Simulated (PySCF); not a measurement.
Gas-phase reaction: 2 Si + 3 HCl → H₃SiSiCl₃

Energies from PySCF, thermal terms from the rigid-rotor harmonic-oscillator model, ideal gas at 1 bar. † marks an energy on the PBE0/def2-TZVP geometry and frequencies; other levels use their own. MP2 freezes the core. 6-31G* has spherical d functions here. Open shells (unrestricted): Si (multiplicity 3); the rest are closed-shell singlets. Spin-orbit splitting is ignored; it lowers the true energy and changes the entropy of Si. B3LYP is the form with VWN-RPA correlation. H₃SiSiCl₃: computed as isolated molecules; such fragments, hydroxides, amides, oligomers or adducts are transient or little studied in the gas. MP2 isn't extrapolated to the basis-set limit.

```json
[
 {"level": "B3LYP/6-31G*", "ΔH°(298 K), kJ": "-1034"},
 {"level": "B3LYP/def2-TZVP†", "ΔH°(298 K), kJ": "-1036"},
 {"level": "HF/6-31G*", "ΔH°(298 K), kJ": "-856"},
 {"level": "HF/def2-TZVP†", "ΔH°(298 K), kJ": "-869"},
 {"level": "M06-2X/def2-TZVP†", "ΔH°(298 K), kJ": "…"},
 {"level": "MP2/def2-TZVPP†", "ΔH°(298 K), kJ": "…"},
 {"level": "PBE/def2-TZVP†", "ΔH°(298 K), kJ": "-1076"},
 {"level": "PBE0/def2-TZVP", "ΔH°(298 K), kJ": "-1085"},
 {"level": "r2SCAN/def2-TZVP†", "ΔH°(298 K), kJ": "…"},
 {"level": "LDA/def2-TZVP†", "ΔH°(298 K), kJ": "…"},
 {"level": "ωB97M-V/def2-TZVP†", "ΔH°(298 K), kJ": "-1102"}
]
```

Q: What belongs in the gaps?

A: 
- M06-2X/def2-TZVP†, ΔH°(298 K), kJ: -1104
- MP2/def2-TZVPP†, ΔH°(298 K), kJ: -1080
- r2SCAN/def2-TZVP†, ΔH°(298 K), kJ: -1115
- LDA/def2-TZVP†, ΔH°(298 K), kJ: -1223
